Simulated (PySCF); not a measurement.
Gas-phase reaction: B₂H₆ + BCl₂ = 3 BH₂ + Cl₂

Method: PySCF energies plus ideal-gas RRHO corrections (1 bar). S°(298 K) at PBE0/def2-TZVP differs from the NASA 1993 table for BH₂ (+14 J/mol/K); whether the harmonic model or the table's entry is off was not settled. † marks an energy on the PBE0/def2-TZVP geometry and frequencies; other levels use their own. MP2 and CCSD(T) freeze the core. 6-31G* has spherical d functions here. Open shells (unrestricted): BCl₂ (multiplicity 2), BH₂ (multiplicity 2); the rest are closed-shell singlets. B3LYP is the form with VWN-RPA correlation. MP2 isn't extrapolated to the basis-set limit; its ΔH°(298 K) is 998.6 kJ in def2-SVP and 976.4 kJ in def2-TZVPP. CCSD(T) isn't extrapolated to the basis-set limit; its ΔH°(298 K) is 978.7 kJ in def2-SVP and 953.1 kJ in def2-TZVPP. The harmonic model lacks anharmonicity and excited electronic states, which grow with temperature; levels with a mode under 35 cm⁻¹ are left out.

| level | ΔE electronic, kJ | ΔH°(298 K), kJ | ΔS°(298 K), J/K | ΔG°(1000 K), kJ |
|---|---|---|---|---|
| B3LYP/6-31G* | 997 | 952 | 304 | 640 |
| CCSD(T)/def2-SVP† | 1023 | 979 | 302 | 668 |
| CCSD(T)/def2-TZVPP† | 997 | 953 | 302 | 643 |
| HF/def2-TZVP† | 802 | 758 | 302 | 447 |
| MP2/def2-SVP† | 1043 | 999 | 302 | 688 |
| MP2/def2-TZVPP† | 1021 | 976 | 302 | 666 |
| PBE/def2-SVP | 1064 | 1022 | 302 | 712 |
| PBE0/def2-SVP† | 1060 | 1016 | 302 | 705 |
| ωB97M-V/def2-TZVP† | 1019 | 975 | 302 | 664 |
ΔH° is lowest at HF/def2-TZVP† and highest at PBE/def2-SVP. No reference value is set beside these.
